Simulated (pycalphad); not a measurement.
Effect of Fe content in Al-Fe

Computed with pycalphad from the COST 507 light-alloy database (1999), at 1 atm. The data set is of 1999 and partly superseded. Amounts are mole fractions of atoms. Kinetics are ignored, which matters at the lower temperatures.

```json
[
 {"alloy": "Al-0.4337Fe (wt.%)", "liquidus (°C)": "659", "first solid": "fcc", "solidus (°C)": "654", "phases at 227 °C": "fcc 0.99, AL13FE4 0.01"},
 {"alloy": "Al-1.682Fe (wt.%)", "liquidus (°C)": "654", "first solid": "fcc", "solidus (°C)": "654", "phases at 227 °C": "fcc 0.97, AL13FE4 0.03"},
 {"alloy": "Al-4.961Fe (wt.%)", "liquidus (°C)": "776", "first solid": "AL13FE4", "solidus (°C)": "654", "phases at 227 °C": "fcc 0.90, AL13FE4 0.10"},
 {"alloy": "Al-6.559Fe (wt.%)", "liquidus (°C)": "818", "first solid": "AL13FE4", "solidus (°C)": "654", "phases at 227 °C": "fcc 0.86, AL13FE4 0.14"}
]
```

Database names, with the compositions (at.%) that they take in these runs: AL13FE4: Al 76 Fe 24.
